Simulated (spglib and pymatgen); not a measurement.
Space group Fd-3m, origin choice 1 (No. 227); a = b = c = 8.4988 Å, α = β = γ = 90.00°

```tsv
atom	site	symmetry	x	y	z
Dy	8b	-43m	0.5000	0.5000	0.5000
Mg	16c	.-3m	0.1250	0.1250	0.1250
```

All Mg atoms are moved by 0.15 Å along [111], the rest is kept.

Problem. Give the symmetry of the changed crystal and its independent sites.

Solution. Trigonal, point group 3m (order 6, from 48), Pearson symbol hR6. (No energy is implied.) Sites in one of the equivalent settings:

Space group R3m, hexagonal axes (No. 160); a = b = 6.0095 Å, c = 14.7203 Å, α = β = 90.00°, γ = 120.00°

| atom | site | symmetry | x | y | z |
|---|---|---|---|---|---|
| Dy | 3a | 3m | 0.0000 | 0.0000 | 0.2500 |
| Dy | 3a | 3m | 0.0000 | 0.0000 | 0.5000 |
| Mg | 9b | .m | 0.5000 | 0.5000 | 0.3648 |
| Mg | 3a | 3m | 0.0000 | 0.0000 | 0.8648 |

Structure: Materials Project mp-1183802, relaxed with DFT. By spglib and pymatgen, symprec 0.01 Å.
